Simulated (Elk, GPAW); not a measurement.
A GPAW input for a self-consistent single point of SrCaI4 (P1, 6 atoms in the cell) (DFT PBEsol, plane waves, GPAW PAW datasets PBEsol (made by gpaw-setup)):

```python
from ase import Atoms
from ase.units import GPa
from gpaw import GPAW, PW, FermiDirac

atoms = Atoms(['Sr', 'Ca', 'I', 'I', 'I', 'I'],
              cell=[[7.280740, 0.000000, 0.000000],
                    [0.000000, 4.662110, 0.000000],
                    [-0.031958, 0.000000, 8.109287]],
              scaled_positions=[[0.001322, 0.003084, -0.001691],
                                [0.001243, 0.500092, 0.498198],
                                [0.238153, -0.001349, 0.347184],
                                [0.761000, 0.003044, 0.652751],
                                [0.249604, 0.500461, 0.824486],
                                [0.748679, 0.494668, 0.179071]],
              pbc=True)

calc = GPAW(mode=PW(600),
            xc='PBEsol',
            kpts={'size': (2, 3, 2), 'gamma': True},
            occupations=FermiDirac(0.0),
            nbands=-6,
            convergence={'density': 1e-05, 'energy': 1e-05, 'bands': -4},
            symmetry={'symmorphic': False, 'tolerance': 0.0005},
            maxiter=150)

atoms.calc = calc

energy = atoms.get_potential_energy()
print('Energy (eV):', round(energy, 6))
forces = atoms.get_forces()
print('Forces (eV/Ang):')
print(forces.round(5))
stress = atoms.get_stress()
print('Stress (GPa, Voigt):', (stress / GPa).round(4))
```

**Question.** Translate this input to Elk.

**Answer.** This is the input that was run; spellings and numerical settings could be chosen otherwise.

```
tasks
  0

xctype
  22

rgkmax
  7.0

stype
  0

swidth
  0.0001

avec
   13.7586045846    0.0000000000    0.0000000000
    0.0000000000    8.8101110629    0.0000000000
   -0.0603918675    0.0000000000   15.3243314960

atoms
  3   : nspecies
  'Sr.in'   : spfname
  1   : natoms; atposl, bfcmt below
  0.0013220000  0.0030840000  -0.0016910000    0.0 0.0 0.0
  'Ca.in'   : spfname
  1   : natoms; atposl, bfcmt below
  0.0012430000  0.5000920000  0.4981980000    0.0 0.0 0.0
  'I.in'   : spfname
  4   : natoms; atposl, bfcmt below
  0.2381530000  -0.0013490000  0.3471840000    0.0 0.0 0.0
  0.7610000000  0.0030440000  0.6527510000    0.0 0.0 0.0
  0.2496040000  0.5004610000  0.8244860000    0.0 0.0 0.0
  0.7486790000  0.4946680000  0.1790710000    0.0 0.0 0.0

ngridk
  2 3 2
```

Basis settings and potentials, where a program has them, do not carry over. This input uses DFT, PBEsol, all-electron FP-LAPW, Elk's shipped species files, default APW+lo basis.

The starting cell comes from a database of computed structures (which also holds hypothetical and non-ambient phases and stackings), without a prior relaxation at this level. Its atoms were displaced at random from the sites of space group no. 10.
